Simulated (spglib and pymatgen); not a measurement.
## Zr10(AlSb)3 structure problem

```yaml
crystal:
  lattice:
    - [8.36905, 0.00000, 0.00000]
    - [-4.18453, 7.24781, 0.00000]
    - [0.00000, 0.00000, 5.71997]
  atoms:
    - { symbol: Zr, position: [0.66667, 0.33333, 0.74293] }
    - { symbol: Zr, position: [0.66667, 0.33333, 0.25707] }
    - { symbol: Zr, position: [0.33333, 0.66667, 0.74293] }
    - { symbol: Zr, position: [0.33333, 0.66667, 0.25707] }
    - { symbol: Zr, position: [0.75001, 0.75001, 0.50000] }
    - { symbol: Zr, position: [0.00000, 0.24999, 0.50000] }
    - { symbol: Zr, position: [0.24999, 0.00000, 0.50000] }
    - { symbol: Zr, position: [0.24533, 0.24533, 0.00000] }
    - { symbol: Zr, position: [0.00000, 0.75467, 0.00000] }
    - { symbol: Zr, position: [0.75467, 0.00000, 0.00000] }
    - { symbol: Al, position: [0.38945, 0.38945, 0.50000] }
    - { symbol: Al, position: [0.00000, 0.61055, 0.50000] }
    - { symbol: Al, position: [0.61055, 0.00000, 0.50000] }
    - { symbol: Sb, position: [0.60336, 0.60336, 0.00000] }
    - { symbol: Sb, position: [0.00000, 0.39664, 0.00000] }
    - { symbol: Sb, position: [0.39664, 0.00000, 0.00000] }
```

### Question
Compute the reciprocal basis b1, b2, b3 (a_i·b_j = 2π δ_ij).

### Answer
rows in 1/Å:
```
0.7508  0.4335  0.0000
0.0000  0.8669  0.0000
0.0000  0.0000  1.0985
```

Zone volume 0.7149 Å⁻³.

### Question
How many irreducible k-points remain of a Γ-centred 3×3×4 mesh, with time reversal?

### Answer
9 of 36.

Coordinates from mp-1215683 of the Materials Project (computed, not measured). (spglib and pymatgen; tolerance 0.01 Å.)
